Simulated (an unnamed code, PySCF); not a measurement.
Gas-phase reaction in SMILES: C=C1CC1 + 4 C (CH4) -> C=C (C2H4) [ethene] + 3 CC (C2H6)
Each molecule is optimised on its own at B3LYP-D3(BJ)/def2-TZVP (unnamed code).

Wanted: bond separation energy (enthalpy at 298 K, with B3LYP-D3(BJ) rigid-rotor harmonic-oscillator terms from PySCF), in kcal/mol. Correlated levels leave the core frozen unless marked. No spin-orbit coupling. Non-relativistic. Basis-set limits of correlation are two-point, X^-3; Hartree-Fock from the larger set. The bracket is a focal-point correction in the basis named.

From measured enthalpies of formation at 298 K: -24.2 kcal/mol (C=C1CC1 47.9, G2/97 table; C (CH4) -17.8, ATcT 1.112; C=C (C2H4) 12.6, ATcT 1.112; CC (C2H6) -20.0, ATcT 1.112). It holds spin-orbit effects, which the calculations lack, and core correlation, which the frozen-core levels lack. This is an older compilation, not checked against later work.

```
level                                                     program  bond separation energy (kcal/mol)  error against measurement
-------------------------------------------------  --------------  ---------------------------------  -------------------------
HF/6-31G                                                  unnamed                              -27.1                       -2.9
HF/cc-pwCVTZ                                              unnamed                              -24.8                       -0.6
PBE0-D3(BJ)/def2-TZVPD                            unnamed + dftd3                              -21.8                        2.4
PBE0/def2-TZVP                                            unnamed                              -21.2                        3.0
r2SCAN0-D4/def2-TZVPD                             unnamed + dftd4                              -21.7                        2.5
M06-2X/def2-TZVPD                                           PySCF                              -20.3                        3.9
RI-MP2/CBS(cc-pVTZ,cc-pVQZ)+[CCSD(T)-MP2]/cc-pVTZ         unnamed                              -23.4                        0.8
```
